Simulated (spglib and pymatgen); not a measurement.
Space group Cmcm (No. 63); a = 4.349 Å, b = 14.465 Å, c = 16.048 Å, α = 90.00°, β = 90.00°, γ = 90.00°

```
atom  site  symmetry       x       y       z
----  ----  --------  ------  ------  ------
Sn      8f       m..  0.0000  0.1332  0.0207
Sb      4c       m2m  0.0000  0.2041  0.7500
S       8f       m..  0.0000  0.7288  0.0854
I       8f       m..  0.0000  0.4327  0.1324
I       4c       m2m  0.0000  0.1498  0.2500
```

All Sn atoms are moved by 0.15 Å along [111], the rest is kept.

Problem. Which space group has the crystal after this change?

Solution. Triclinic, point group 1 (order 1, from 8), Pearson symbol aP16. Geometry alone; nothing is said of energy. Sites in one of the equivalent settings:

Space group P1 (No. 1); a = 4.349 Å, b = 7.552 Å, c = 16.048 Å, α = 90.00°, β = 90.00°, γ = 106.73°

```tsv
atom	site	symmetry	x	y	z
Sn	1a	1	0.8668	0.7199	0.5139
Sn	1a	1	0.1332	0.2529	0.4725
Sn	1a	1	0.1332	0.2529	0.0139
Sn	1a	1	0.8668	0.7199	0.9725
Sb	1a	1	0.7959	0.5917	0.2500
Sb	1a	1	0.2041	0.4083	0.7500
S	1a	1	0.2712	0.5425	0.9146
S	1a	1	0.7288	0.4575	0.0854
S	1a	1	0.7288	0.4575	0.4146
S	1a	1	0.2712	0.5425	0.5854
I	1a	1	0.5673	0.1346	0.8676
I	1a	1	0.4327	0.8654	0.1324
I	1a	1	0.4327	0.8654	0.3676
I	1a	1	0.5673	0.1346	0.6324
I	1a	1	0.8502	0.7004	0.7500
I	1a	1	0.1498	0.2996	0.2500
```

Coordinates from mp-561134 of the Materials Project (computed, not measured). Analysis: spglib and pymatgen, 0.01 Å.
